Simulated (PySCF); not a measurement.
Gas-phase reaction: 3 CrO₂Cl₂ + O₃ ⇌ 3 CrO₃ + 3 Cl₂

Computed with PySCF (xtb for GFN2) and rigid-rotor harmonic-oscillator thermochemistry at 1 bar. S°(298 K) at PBE0/def2-TZVP differs from the NASA 1993 table for CrO₃ (+11 J/mol/K); whether the harmonic model or the table's entry is off was not settled. † marks an energy on the PBE0/def2-TZVP geometry and frequencies; other levels use their own. MP2 and CCSD(T) freeze the core. 6-31G* has spherical d functions here. All species are closed-shell singlets. MP2 isn't extrapolated to the basis-set limit; its ΔH°(298 K) is 836.7 kJ in def2-SVP and 753.7 kJ in def2-TZVPP. CCSD(T) isn't extrapolated to the basis-set limit; its ΔH°(298 K) is 515.1 kJ in def2-SVP and 509.1 kJ in def2-TZVPP. The harmonic model lacks anharmonicity and excited electronic states, which grow with temperature; levels with a mode under 35 cm⁻¹ are left out. Strong static correlation: O₃, CrO₃. Warning, large T1 diagnostic: CrO₂Cl₂, CrO₃, O₃ (CCSD(T)/def2-TZVPP†).

| level | ΔE electronic, kJ | ΔH°(298 K), kJ | ΔS°(298 K), J/K | ΔG°(2000 K), kJ |
|---|---|---|---|---|
| CCSD(T)/def2-TZVPP† | 520 | 509 | 283 | -22 |
| GFN2-xTB | 1039 | 1027 | 272 | 518 |
| HF/6-31G* | 368 | 352 | 296 | -211 |
| MP2/def2-SVP† | 848 | 837 | 283 | 305 |
| LDA/def2-TZVP† | 661 | 650 | 283 | 119 |
| ωB97M-V/def2-TZVP† | 502 | 491 | 283 | -41 |
| ωB97X-V/def2-TZVP† | 504 | 493 | 283 | -39 |
ΔH° is lowest at HF/6-31G* and highest at GFN2-xTB. No reference value is set beside these.
